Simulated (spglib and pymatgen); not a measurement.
Space group C2/m (No. 12); a = 39.2600 Å, b = 3.9589 Å, c = 11.4077 Å, α = 90.00°, β = 91.61°, γ = 90.00°

```json
[
 {"atom": "Ce", "site": "4i", "symmetry": "m", "x": "0.1044", "y": "0.0000", "z": "0.0115"},
 {"atom": "Ce", "site": "4i", "symmetry": "m", "x": "0.3671", "y": "0.0000", "z": "0.3478"},
 {"atom": "Y", "site": "4i", "symmetry": "m", "x": "0.2979", "y": "0.5000", "z": "0.0587"},
 {"atom": "Y", "site": "4i", "symmetry": "m", "x": "0.4618", "y": "0.0000", "z": "0.2704"},
 {"atom": "Y", "site": "4i", "symmetry": "m", "x": "0.1577", "y": "0.5000", "z": "0.3007"},
 {"atom": "Y", "site": "4i", "symmetry": "m", "x": "0.2633", "y": "0.0000", "z": "0.3514"},
 {"atom": "Y", "site": "4i", "symmetry": "m", "x": "0.0696", "y": "0.0000", "z": "0.3608"},
 {"atom": "Y", "site": "2a", "symmetry": "2/m", "x": "0.0000", "y": "0.0000", "z": "0.0000"},
 {"atom": "S", "site": "4i", "symmetry": "m", "x": "0.0880", "y": "0.0000", "z": "0.7519"},
 {"atom": "S", "site": "4i", "symmetry": "m", "x": "0.1890", "y": "0.0000", "z": "0.6905"},
 {"atom": "S", "site": "4i", "symmetry": "m", "x": "0.2802", "y": "0.0000", "z": "0.5888"},
 {"atom": "S", "site": "4i", "symmetry": "m", "x": "0.4447", "y": "0.0000", "z": "0.4934"},
 {"atom": "S", "site": "4i", "symmetry": "m", "x": "0.1350", "y": "0.0000", "z": "0.4541"},
 {"atom": "S", "site": "4i", "symmetry": "m", "x": "0.0929", "y": "0.5000", "z": "0.2111"},
 {"atom": "S", "site": "4i", "symmetry": "m", "x": "0.4526", "y": "0.0000", "z": "0.0306"},
 {"atom": "S", "site": "4i", "symmetry": "m", "x": "0.3508", "y": "0.0000", "z": "0.0917"},
 {"atom": "S", "site": "4i", "symmetry": "m", "x": "0.1686", "y": "0.0000", "z": "0.1507"},
 {"atom": "S", "site": "4i", "symmetry": "m", "x": "0.0078", "y": "0.0000", "z": "0.2401"},
 {"atom": "S", "site": "4i", "symmetry": "m", "x": "0.2550", "y": "0.0000", "z": "0.1189"}
]
```

Problem. List the strongest reflections for neutron radiation (λ = 1.5401 Å).

Solution. Simulated powder pattern, neutron, λ = 1.5401 Å (kinematic, ideal powder, no thermal factors, coherent scattering alone; the 30 strongest lines at most, above 1 %, up to 2θ = 90°):

```json
[
 {"2θ (°)": "15.79", "d (Å)": "5.606", "I/Imax (%)": "37", "hkl": "(601)"},
 {"2θ (°)": "23.38", "d (Å)": "3.801", "I/Imax (%)": "54", "hkl": "(003)"},
 {"2θ (°)": "24.16", "d (Å)": "3.679", "I/Imax (%)": "74", "hkl": "(10 0 1)"},
 {"2θ (°)": "26.27", "d (Å)": "3.388", "I/Imax (%)": "82", "hkl": "(-5 1 1)"},
 {"2θ (°)": "31.33", "d (Å)": "2.852", "I/Imax (%)": "87", "hkl": "(-9 1 1)"},
 {"2θ (°)": "31.81", "d (Å)": "2.810", "I/Imax (%)": "39", "hkl": "(204)"},
 {"2θ (°)": "33.78", "d (Å)": "2.650", "I/Imax (%)": "84", "hkl": "(11 1 0)"},
 {"2θ (°)": "36.13", "d (Å)": "2.483", "I/Imax (%)": "43", "hkl": "(-7 1 3)"},
 {"2θ (°)": "41.32", "d (Å)": "2.183", "I/Imax (%)": "42", "hkl": "(15 1 0)"},
 {"2θ (°)": "41.91", "d (Å)": "2.153", "I/Imax (%)": "98", "hkl": "(11 1 3)+(-15 1 1)"},
 {"2θ (°)": "42.57", "d (Å)": "2.121", "I/Imax (%)": "25", "hkl": "(714)"},
 {"2θ (°)": "43.83", "d (Å)": "2.063", "I/Imax (%)": "67", "hkl": "(-9 1 4)"},
 {"2θ (°)": "45.38", "d (Å)": "1.996", "I/Imax (%)": "29", "hkl": "(-10 0 5)"},
 {"2θ (°)": "45.79", "d (Å)": "1.979", "I/Imax (%)": "100", "hkl": "(020)"},
 {"2θ (°)": "45.99", "d (Å)": "1.971", "I/Imax (%)": "51", "hkl": "(115)+(14 0 4)"},
 {"2θ (°)": "46.70", "d (Å)": "1.943", "I/Imax (%)": "52", "hkl": "(-20 0 1)"},
 {"2θ (°)": "47.90", "d (Å)": "1.897", "I/Imax (%)": "27", "hkl": "(-17 1 2)+(-2 0 6)"},
 {"2θ (°)": "52.03", "d (Å)": "1.756", "I/Imax (%)": "27", "hkl": "(023)+(806)"},
 {"2θ (°)": "52.43", "d (Å)": "1.743", "I/Imax (%)": "36", "hkl": "(10 2 1)"},
 {"2θ (°)": "56.83", "d (Å)": "1.618", "I/Imax (%)": "28", "hkl": "(224)"},
 {"2θ (°)": "64.77", "d (Å)": "1.438", "I/Imax (%)": "26", "hkl": "(21 1 4)"},
 {"2θ (°)": "66.44", "d (Å)": "1.406", "I/Imax (%)": "31", "hkl": "(-10 2 5)"},
 {"2θ (°)": "67.47", "d (Å)": "1.387", "I/Imax (%)": "58", "hkl": "(-20 2 1)"},
 {"2θ (°)": "75.21", "d (Å)": "1.262", "I/Imax (%)": "29", "hkl": "(-20 2 4)"},
 {"2θ (°)": "75.59", "d (Å)": "1.257", "I/Imax (%)": "43", "hkl": "(-29 1 2)+(-9 3 1)"},
 {"2θ (°)": "79.27", "d (Å)": "1.207", "I/Imax (%)": "28", "hkl": "(-1 1 9)+(-16 2 6)"},
 {"2θ (°)": "82.02", "d (Å)": "1.174", "I/Imax (%)": "36", "hkl": "(11 3 3)+(-15 3 1)"},
 {"2θ (°)": "82.03", "d (Å)": "1.173", "I/Imax (%)": "25", "hkl": "(31 1 2)"},
 {"2θ (°)": "83.33", "d (Å)": "1.158", "I/Imax (%)": "28", "hkl": "(-9 3 4)+(-31 1 3)"},
 {"2θ (°)": "85.24", "d (Å)": "1.137", "I/Imax (%)": "25", "hkl": "(26 2 3)"}
]
```

Coordinates from mp-1199263 of the Materials Project (computed, not measured). (spglib and pymatgen; tolerance 0.01 Å.)
